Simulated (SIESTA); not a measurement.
A self-consistent single point of Ge (R-3m, 2 atoms in the cell) with SIESTA.

Method: GGA PBE, numerical atomic orbitals DZP, PseudoDojo PBE standard norm-conserving potentials (rewritten from UPF to PSML) (SIESTA 5.4.2).

The change in words: lattice scaled by 0.98; kgrid.MonkhorstPack: 6 6 6 → 8 8 8; ElectronicTemperature: 116.05 K → 580.23 K. Reference geometry:
```xyz
2
Lattice="0.0000 2.8431 2.8431 2.8431 0.0000 2.8431 2.8431 2.8431 0.0000" Properties=species:S:1:pos:R:3 pbc="T T T"
Ge     0.0289     0.0289     0.0289
Ge     1.4216     1.4216     1.4216
```

Reference input (self-consistent single point, DFT, GGA PBE, numerical atomic orbitals DZP, PseudoDojo PBE standard norm-conserving potentials (rewritten from UPF to PSML)): XC.functional = GGA; XC.authors = PBE; potentials = PseudoDojo PBE standard; PAO.BasisSize = DZP; PAO.EnergyShift = 0.01 Ry; MeshCutoff = 350 Ry; kgrid.MonkhorstPack = 6 6 6; OccupationFunction = FD; ElectronicTemperature = 116.05 K; MaxSCFIterations = 150; SCF.Mixer.Method = Broyden; SCF.Mixer.Weight = 0.2. This run's input differs from it in these lines:

```diff
@@ -11,5 +11,5 @@
 %block LatticeVectors
-     0.000000000    2.843145000    2.843145000
-     2.843145000    0.000000000    2.843145000
-     2.843145000    2.843145000    0.000000000
+     0.000000000    2.786282000    2.786282000
+     2.786282000    0.000000000    2.786282000
+     2.786282000    2.786282000    0.000000000
 %endblock LatticeVectors
@@ -17,4 +17,4 @@
 %block AtomicCoordinatesAndAtomicSpecies
-     0.028869294    0.028869294    0.028869294  1
-     1.421572500    1.421572500    1.421572500  1
+     0.028291907    0.028291907    0.028291907  1
+     1.393141000    1.393141000    1.393141000  1
 %endblock AtomicCoordinatesAndAtomicSpecies
@@ -27,8 +27,8 @@
 %block kgrid.MonkhorstPack
-    6   0   0  0.0
-    0   6   0  0.0
-    0   0   6  0.0
+    8   0   0  0.0
+    0   8   0  0.0
+    0   0   8  0.0
 %endblock kgrid.MonkhorstPack
 OccupationFunction           FD
-ElectronicTemperature        116.05 K
+ElectronicTemperature        580.23 K
```

Log, with long lists cut:

```
        iscf     Eharris(eV)        E_KS(eV)     FreeEng(eV)     dDmax    Ef(eV) dHmax(eV)
   scf:    1    -4857.898318    -4858.581042    -4858.581496  0.743015 -3.155618  1.645196
   scf:    2    -4858.612349    -4858.596943    -4858.597398  0.032394 -3.199299  1.231812
   scf:    3    -4858.632198    -4858.616486    -4858.616989  0.088741 -3.320272  0.044288
   scf:    4    -4858.616602    -4858.616544    -4858.617049  0.001454 -3.310695  0.033727
   scf:    5    -4858.616632    -4858.616589    -4858.617097  0.002468 -3.285606  0.001283
   [... 4 lines left out ...]
   scf:   10    -4858.616590    -4858.616590    -4858.617097  0.000016 -3.284735  0.000164
   scf:   11    -4858.616590    -4858.616590    -4858.617097  0.000015 -3.284725  0.000132
   scf:   12    -4858.616590    -4858.616590    -4858.617097  0.000011 -3.284717  0.000105
   scf:   13    -4858.616590    -4858.616590    -4858.617097  0.000009 -3.284713  0.000085
SCF Convergence by DM+H criterion
max |DM_out - DM_in|         :     0.0000090627
max |H_out - H_in|      (eV) :     0.0000851879
SCF cycle converged after 13 iterations

Using DM_out to compute the final energy and forces

siesta: E_KS(eV) =            -4858.6166

siesta: E_KS - E_eggbox =     -4858.6166

siesta: Atomic forces (eV/Ang):
     1   -0.395997   -0.395997   -0.395997
     2    0.397593    0.397593    0.397593
   Tot    0.001596    0.001596    0.001596
   Max    0.397593
   Res    0.396796    sqrt( Sum f_i^2 / 3N )
   Max    0.397593    constrained

Stress tensor Voigt[x,y,z,yz,xz,xy] (kbar):      -85.92      -85.92      -85.92      -14.46      -14.46      -14.46
(Free)E + p*V (eV/cell)    -4856.2970
Target enthalpy (eV/cell)    -4858.6171

siesta: Program's energy decomposition (eV):
siesta: FreeEng =     -4858.617097

   [... lines left out ...]
siesta: Cell volume =         43.261862 Ang**3
siesta:          85.92439859         65.86785727  kBar
   [... lines left out ...]

              0.052   0.041
   2 14.000   1.368   0.122   0.376   0.376   0.376   0.374   0.374   0.374
              2.004   2.004   2.006   2.004   2.006   0.052   0.052   0.041

              0.052   0.041

mulliken: Qtot =       28.000

Mulliken Atomic Populations:
Atom #   charge [q] valence [e]  Species
     1    -0.000064   14.000064  Ge
     2     0.000064   13.999936  Ge
 Total     0.000000
```

The run converged in 13 iterations. Against the reference run the free energy goes up by 37.5 meV/atom, the pressure goes from 3.97 to 8.59 GPa and the largest force goes from 0.585 to 0.689 eV/Å.

The starting cell has typed, rounded lattice constants, without a prior relaxation at this level. Its lattice was rescaled by up to half a per cent. One atom was moved a little off its site on purpose. For this run, on top of that: lattice scaled by 0.98. Values carry the incompleteness of an atom-centred basis. With a pressure of about 9 GPa the cell is away from its equilibrium volume at this level.

Cost on one core of a shared machine: roughly 30 s.
